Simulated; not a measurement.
# CsZnAgS2: relaxing a made-up structure, part 2 of 2

This structure for CsZnAgS2 is made up. Its elements were placed in a known structure type with a cell scaled to their sizes. What cell does the guess relax to, and how far off was it?

DFT, PBE, plane-wave PAW, files of the set soft_1, scalar-relativistic, no spin, cell and ions relaxed at zero pressure; PAW set soft_1 (the session's first sound run).

So far: The structure; Relaxation of the guess. The relaxed cell has a = 4.263, c = 8.286 Å (conventional setting).

## (3) Electronic structure of the relaxed cell

A second self-consistent run takes a narrower smearing and the mesh shown in its input; the bands follow along the standard path of the relaxed lattice.

This step: DFT, PBE, plane-wave PAW, files of the set soft_1, scalar-relativistic, no spin, bands and density of states at the relaxed cell; PAW set soft_1.

Contents of input.yaml:

```yaml
crystal:
  lattice:
    - [4.2627962976, 0.0, 0.0]
    - [-2.1313981488, 3.6916898849, 0.0]
    - [0.0, 0.0, 8.2858101637]
  atoms:
    - { symbol: Cs, position: [0.3333333333, 0.6666666667, 0.0122091186] }
    - { symbol: Ag, position: [0.6666666667, 0.3333333333, 0.356151731] }
    - { symbol: Zn, position: [0.0, 0.0, 0.6033458967] }
    - { symbol: S, position: [0.0, 0.0, 0.3177032656] }
    - { symbol: S, position: [0.6666666667, 0.3333333333, 0.7016899882] }
kpoints:
  mp_grid: { grid: [8, 8, 4] }
  band_path:
    path:
      - [[0.0, 0.0, 0.0], [0.5, 0.0, 0.0], [0.33333333, 0.33333333, 0.0], [0.0, 0.0, 0.0], [0.0, 0.0, 0.5], [0.5, 0.0, 0.5], [0.33333333, 0.33333333, 0.5], [0.0, 0.0, 0.5]]
      - [[0.5, 0.0, 0.5], [0.5, 0.0, 0.0]]
      - [[0.33333333, 0.33333333, 0.0], [0.33333333, 0.33333333, 0.5]]
    npoints: 8
scf:
  occupations: { method: fermi_dirac, width: 0.03 }
  n_extra_bands: 9
hamiltonian:
  xc: pbe
  pseudopotentials: { kind: paw, paw: { folder: soft_1 } }
output:
  forces: true
  stress: true
  write_bands: true
  dos: { projected: true }
  write_density: true
  write_potential: true
  elf: true
  volumetric_format: npy
```

Command:

```
$ dft run input.yaml --threads 4 --pin off --max-ram 8192MiB --backend cpu --events-out ev --progress --plain --runs-dir out
```

Numbers of over 12 decimals in the logs are rounded to 6 here.

The log of the run:

```text
[...]
Crystal: 5 atoms, lattice volume = 130.393 Å³
Basis set: ecut = 420 eV, 2565 PW (Γ), exchange–correlation on 60×60×120 points (8 copies of the dense FFT grid, shifted against one another)
Bands: 35, of which v1, the nominal top of the filled ones, is band 26 counted from 1 (25 counted from 0)
Symmetry: 6 space group operations
[...]
k-points: 35 of 256 (time reversal used)
[...]
SCF iter   1: F=—  HF=-18390.131746 eV  |F-HF|=—  |Δ(HF+E_count)|=         —  Δρ=5.30e-2  dr2=1.40e1  ethr=3.10e-3  ⟨swp⟩=7.5  Hψ=5960  notcnv=0
[...]
SCF iter  14: F=-18387.845490 eV  HF=-18387.845490 eV  |F-HF|=2.65e-8  |Δ(HF+E_count)|=   1.20e-7  Δρ=7.15e-6  dr2=8.94e-8  ethr=1.92e-10  ⟨swp⟩=16.5  Hψ=11424  notcnv=0
SCF 1 converged in 14 iterations: F = -18387.845490 eV  dr2 = 8.94e-8
[...]
NSCF: frozen V_eff on 75 k-points
SCF converged after 14 iterations
Free energy (F): -18387.845490 eV
[...]
Internal energy: -18387.844756 eV  (E = F + TS)
E sigma→0 (E₀):  -18387.845123 eV
Entropy (-TS):   -0.000733 eV (-0.147 meV/atom)
Fermi energy:    7.650953 eV
[...]
--- Forces (eV/Å), atoms counted from 1 ---
  atom   1  Cs     0.00000000     0.00000000     0.00134890
  atom   2  Ag    -0.00000000    -0.00000000    -0.00166194
  atom   3  Zn     0.00000000     0.00000000    -0.00721894
  atom   4  S      0.00000000     0.00000000     0.00286497
  atom   5  S      0.00000000    -0.00000000     0.00451665
  max |Σ_I F_I| component: 1.50e-4 eV/Å
--- Stress (GPa, compression-positive) ---
       -0.010795       0.000000       0.000000
        0.000000      -0.010795      -0.000000
        0.000000       0.000000      -0.011481
  P = ⅓ Tr σ = -0.0110 GPa (-0.110 kbar)
--- Band table (eV; the first three rows and the last of 35) ---
  k-point 0: bands = [... 22 lower, 5.5776, 6.2133, 7.5868, 7.6024, 7.6024, 9.0729, 9.9757, 11.8324, ... 5 higher]
  k-point 1: bands = [... 22 lower, 5.5773, 6.0376, 7.5874, 7.5874, 7.8438, 9.1442, 9.9091, 11.8369, ... 5 higher]
  k-point 2: bands = [... 22 lower, 5.5771, 5.9003, 7.5727, 7.5727, 8.0392, 9.4901, 9.5770, 11.7789, ... 5 higher]
  k-point 34: bands = [... 22 lower, 4.4164, 5.1293, 5.4041, 5.7658, 10.3440, 10.5572, 11.1093, 12.2073, ... 5 higher]
```

Elapsed: 11 s, on 4 threads of Intel Xeon Platinum 8259CL at 2.50GHz (Skylake/Cascade Lake), shared host; peak memory 0.64 GiB.

Reading the cycles: dr2 is the Hartree energy of the density residual (eV), the measure of convergence; HF is the Harris–Foulkes estimate of the energy, which meets the free energy F at convergence.

This step gave:

```
free energy             : -18387.8455 eV
energy at zero smearing : -18387.8451 eV
smearing term TS        : 7.33e-4 eV
Fermi energy            : 7.651 eV
gap by band count       : 4.44e-15 eV
pressure                : -0.01102 GPa
```

From bands.tsv, the bands that come nearest the Fermi level along the path, at its corners, in eV from the Fermi level:

```
point  band 23  band 24  band 25  band 26  band 27  band 28  band 29  band 30
    Γ    -2.07    -1.44    -0.06    -0.05    -0.05     1.42     2.32     4.18
    M    -2.76    -2.43    -1.79    -1.66     1.34     2.42     3.25     4.04
    K    -3.28    -2.40    -2.03    -1.77     2.52     3.16     3.37     3.84
    Γ    -2.07    -1.44    -0.06    -0.05    -0.05     1.42     2.32     4.18
    A    -2.07    -1.75    -0.08    -0.08     0.39     1.84     1.93     4.13
    L    -2.85    -2.70    -1.57    -1.52     1.58     1.74     3.06     4.00
    H    -3.27    -2.62    -2.12    -2.07     2.93     3.16     3.34     4.73
    A    -2.07    -1.75    -0.08    -0.08     0.39     1.84     1.93     4.13
    L    -2.85    -2.70    -1.57    -1.52     1.58     1.74     3.06     4.00
    M    -2.76    -2.43    -1.79    -1.66     1.34     2.42     3.25     4.04
    K    -3.28    -2.40    -2.03    -1.77     2.52     3.16     3.37     3.84
    H    -3.27    -2.62    -2.12    -2.07     2.93     3.16     3.34     4.73
```

States per cell as run, both spins, in windows of 1 eV, from dos.tsv (zero at the Fermi level):

```csv
from,to,total
-8,-7,10.00
-7,-6,0.00
-6,-5,3.39
-5,-4,4.64
-4,-3,6.17
-3,-2,3.67
-2,-1,3.39
-1,0,0.74
0,1,0.18
1,2,1.40
2,3,2.85
3,4,3.12
4,5,3.35
```

A further 20.0 states lie below the table's range.

Electrostatic potential energy in the ac plane at fractional y = 0.333, with atoms of Ag and S within 0.2 Å of it. With pseudopotentials it is smooth inside the atoms' cores, unlike the true potential.

Values in eV, 24 rows by 14 columns, each cell a mean:
```
  5   3   2   2   4   6   8   9   9  10   9   9   8   7
  7   6   5   5   6   8   9  10  10  10  10  10   9   8
  8   8   7   8   8   9  10  10  10  10  10  10  10   9
 10   9   9   9  10  10  10  10   9   8   8   9  10  10
 10  10  10  10  10  10   9   4  -4  -9  -6   2   8  10
 10  10  10  10  10   9   5 -11 -24 -26 -25 -16   2   8
 10  10  10  10  10   8   2 -22 -27 -24 -27 -26  -4   7
  9   9   8   9   9   8   2 -21 -27 -25 -27 -25  -4   7
  9   8   7   8   9   9   6  -6 -20 -25 -23 -11   4   8
  9   8   7   8   9   9   9   6   1  -3  -1   5   8   9
  9   8   8   8   9  10  10  10   8   8   8   9  10  10
 10  10   9   9  10  10  10   9   8   7   8   9  10  10
 10  10  10  10  10  10   8   3  -4  -8  -6   1   7   9
 10  10  10  10  10   9   4 -11 -18 -19 -19 -14   0   8
  9  10  10  10  10   7  -3 -19 -15  -4 -11 -20  -8   5
  9   9   9   9   9   7  -4 -19 -12   3  -7 -19 -10   5
  9   9   9   9   9   8   2 -15 -19 -17 -19 -17  -3   7
 10  10  10  10  10   9   7  -1  -9 -13 -11  -4   5   9
 10  10  10  10  10  10   9   8   6   4   5   7   9  10
 10  10   9   9  10  10  10  10   9   9   9  10  10  10
  8   8   7   8   8   9   9  10  10  10  10  10   9   9
  7   5   5   5   6   7   8   9   9   9   9   9   9   8
  5   3   2   2   4   6   8   9   9   9   9   9   8   7
  4   2   0   1   3   6   7   8   9   9   9   9   8   6
```
Columns run along a (4.3 Å; values clipped at the 3rd and 97th percentile), rows up along c (8.3 Å). Atoms in or near the plane, at fractional coordinates: Ag at (0.67, 0.36), S at (0.67, 0.70).

ELF in the ac plane at fractional y = 0.333, with atoms of Ag and S within 0.2 Å of it. It is the smooth field of the valence electrons, not physical close to the nuclei.

Ten even steps from '0' (0.01) to '9' (0.90), each cell a mean:
```
68886310000002
35664100122101
01221013676410
00000147999852
20001479999986
41013689867997
42113798302798
42113798402797
31112589878986
11111368888864
11111123444431
01110011111110
11111112233211
12332123455421
24543124676531
35663225687532
46664224555421
35654212444322
23332112233211
00000001222110
01111000111000
34543200000001
67876410000003
78987520000014
```
Columns run along a (4.3 Å), rows up along c (8.3 Å). Atoms in or near the plane, at fractional coordinates: Ag at (0.67, 0.36), S at (0.67, 0.70).

Valence density in the ac plane at fractional y = 0.333, with atoms of Ag and S within 0.2 Å of it. It is the smooth field of the valence electrons, not physical close to the nuclei.

Ten steps, logarithmic in the rise over the least value, from '0' (0 e/Å³) to '9' (20 e/Å³), each cell a mean:
```
11111000000000
01110000000000
00000000000000
00000001121100
00000012333211
00000123333321
10000123323332
10001123323332
10000123333321
00000112232211
00000001111110
00000001111100
00000012343210
00000124677521
11111136899742
11111136999742
11111125787631
11111113454321
00000001122110
00000000000000
00000000000000
01110000000000
11111000000000
11211000000000
```
Columns run along a (4.3 Å), rows up along c (8.3 Å). Atoms in or near the plane, at fractional coordinates: Ag at (0.67, 0.36), S at (0.67, 0.70).

## (4) Results

```
space group, relaxed : P3m1
conventional cell    : a = 4.263, b = 4.263, c = 8.286 Å; α = 90.0°, β = 90.0°, γ = 120.0°
volume per atom      : 26.08 Å³ (guess 27.50)
```

In words: CsZnAgS2 relaxes to P3m1 with a = 4.263, b = 4.263 and c = 8.286 Å. The guessed volume was 5 % too large. The space group P3m1 was held in the relaxation, so the end point is a stationary structure within it and may be a saddle against distortions or other arrangements. Bands cross the Fermi level, so it is a metal or semimetal at this level. Semilocal functionals can close a small real gap, so this isn't settled for compounds with anions. On the 8×8×4 mesh with the narrower smearing (relaxed on 7×7×4) the largest force component is 0.007 eV/Å and the largest stress component is 0.011 GPa, within the relaxation's thresholds of 0.015 eV/Å and 0.05 GPa. The cutoff wasn't tested. Spin-orbit coupling is left out, which can matter for elements this heavy. No dispersion term is used, so weakly bound directions may come out too long. The runs have no spin, and magnetism wasn't tested. Nothing here tests whether the compound is stable against decomposition.

[Logs are printed without paths, hosts, clocks, repeated set-up lines and the standing remarks that a program may print on its own settings, such as how far it seeks lower states.]

[Hosts, paths, dates, database ids (printed as entryN), source tags and the programs' standing remarks are cut or masked in the printed files.]
